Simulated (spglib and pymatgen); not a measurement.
Space group I4/mmm (No. 139); a = 8.9225 Å, b = 8.9225 Å, c = 5.2050 Å, α = 90.00°, β = 90.00°, γ = 90.00°

| atom | site | symmetry | x | y | z |
|---|---|---|---|---|---|
| La | 2a | 4/mmm | 0.0000 | 0.0000 | 0.0000 |
| Mn | 8f | ..2/m | 0.2500 | 0.2500 | 0.2500 |
| Al | 8i | m2m. | 0.0000 | 0.3418 | 0.0000 |
| Al | 8j | m2m. | 0.0000 | 0.2293 | 0.5000 |

In the conventional cell, repeated periodically, the La atom at (0.0000, 0.0000, 0.0000) of the first cell is removed; no atom relaxes.

Problem. What space group results, and how do the sites split?

Solution. Tetragonal, point group 4/mmm (order 16, from 16), Pearson symbol tP25. Sites in one of the equivalent settings:

Space group P4/mmm (No. 123); a = 8.923 Å, b = 8.923 Å, c = 5.205 Å, α = 90.00°, β = 90.00°, γ = 90.00°

```tsv
atom	site	symmetry	x	y	z
Mn	8r	..m	0.2500	0.2500	0.2500
Al	4l	m2m.	0.0000	0.3418	0.0000
Al	4o	m2m.	0.1582	0.5000	0.5000
Al	4m	m2m.	0.0000	0.2293	0.5000
Al	4n	m2m.	0.2707	0.5000	0.0000
La	1d	4/mmm	0.5000	0.5000	0.5000
```

Coordinates from mp-1103819 of the Materials Project (computed, not measured). By spglib and pymatgen, symprec 0.01 Å.
